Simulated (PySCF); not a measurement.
BeGe₂H₆, SMILES [GeH3][Be][GeH3].

The structure is a stationary point at PBE-D3(BJ)/def2-SVP. The structure was generated by enumeration; whether it is a known compound was not checked.

Two levels are set side by side: PBE/def2-TZVPD (PySCF) and r2SCAN/def2-TZVPD (PySCF). Same geometry, gas phase. Differences are taken from unrounded values.

```
quantity                     r2SCAN
---------------------------  ------
orbital gap (eV)               4.38
highest occupied level (eV)   -6.72
lowest empty level (eV)       -2.35
mean polarisability (bohr³)    93.1
```

What does PBE give, and how far is it from r2SCAN? (The exact figures need the calculation; the answer reports its results.)


| quantity | PBE | PBE minus r2SCAN |
|---|---|---|
| orbital gap (eV) | 3.87 | -0.50 |
| highest occupied level (eV) | -6.48 | 0.24 |
| lowest empty level (eV) | -2.61 | -0.26 |
| mean polarisability (bohr³) | 96.5 | 3.4 |

Rough cost on one machine, each run with all the roots and properties that it gave: r2SCAN against PBE about 2 times.
